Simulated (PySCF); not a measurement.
Gas-phase reaction: 3 AlCH₃ → Al(CH₃)₃ + 2 Al

Energies from PySCF, thermal terms from the rigid-rotor harmonic-oscillator model, ideal gas at 1 bar. † marks an energy on the PBE0/def2-TZVP geometry and frequencies; other levels use their own. MP2 and CCSD(T) freeze the core. 6-31G* has spherical d functions here. Open shells (unrestricted): Al (multiplicity 2); the rest are closed-shell singlets. Spin-orbit splitting is ignored; it lowers the true energy and changes the entropy of Al. B3LYP is the form with VWN-RPA correlation. AlCH₃: computed as isolated molecules; such fragments, hydroxides, amides, oligomers or adducts are transient or little studied in the gas. MP2 isn't extrapolated to the basis-set limit. CCSD(T) isn't extrapolated to the basis-set limit.

| level | ΔH°(298 K), kJ |
|---|---|
| B3LYP/6-31G* | ___ |
| CCSD(T)/def2-SVP† | 67 |
| HF/6-31G* | -14 |
| MP2/def2-SVP† | 44 |
| MP2/def2-TZVPP† | ___ |
| PBE/def2-TZVP† | ___ |
| PBE0/def2-TZVP | 48 |

Task: What belongs in the gaps?

Result: 
- B3LYP/6-31G*, ΔH°(298 K), kJ: 56
- MP2/def2-TZVPP†, ΔH°(298 K), kJ: 48
- PBE/def2-TZVP†, ΔH°(298 K), kJ: 61
